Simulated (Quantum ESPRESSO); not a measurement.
BaSr$_{3}$O$_{4}$, space group Pm-3m (No. 221):

```
CELL_PARAMETERS angstrom
      5.31518     0.00000     0.00000
      0.00000     5.31518     0.00000
      0.00000     0.00000     5.31518
ATOMIC_POSITIONS crystal
  Ba 0.50000 0.00000 0.00000
  O  0.00000 0.00000 0.00000
  Sr 0.50000 0.50000 0.50000
  O  0.00000 0.50000 0.50000
  Sr 0.00000 0.00000 0.50000
  O  0.50000 0.00000 0.50000
  Sr 0.00000 0.50000 0.00000
  O  0.50000 0.50000 0.00000
```
The cell was made here from a computed Materials Project entry: one of 4 Sr replaced by Ba, cell and atoms relaxed (PBE without dispersion, pw.x of a modified build of Quantum ESPRESSO, symmetry kept). The parent is SrO in Fm-3m. The swapped cell is a model, not a known phase. Stability against distortions was not tested.

```json
[
 {"site": "Ba", "Wyckoff letter": "b", "site symmetry": "m-3m"},
 {"site": "O1", "Wyckoff letter": "c", "site symmetry": "4/mmm"},
 {"site": "Sr", "Wyckoff letter": "d", "site symmetry": "4/mmm"},
 {"site": "O2", "Wyckoff letter": "a", "site symmetry": "m-3m"}
]
```

Cores are frozen. Against all-electron runs on small test molecules, this scheme's |Vzz| missed by −2 to +6 % on O.

Problem. Where does symmetry force the field gradient to vanish or to be axial, and what does the PAW reconstruction of the field gradient on a scalar-relativistic PBE ground state (Quantum ESPRESSO, JTH datasets) give?

Solution. 
| site | by symmetry | Vzz (a.u.) | η_Q |
|---|---|---|---|
| Ba | vanishes (cubic site) | 0 | – |
| O1 | axial, η = 0 (an axis of order 3 or more) | -0.322 | 0.00 |
| Sr | axial, η = 0 (an axis of order 3 or more) | under 0.02 | – |
| O2 | vanishes (cubic site) | 0 | – |
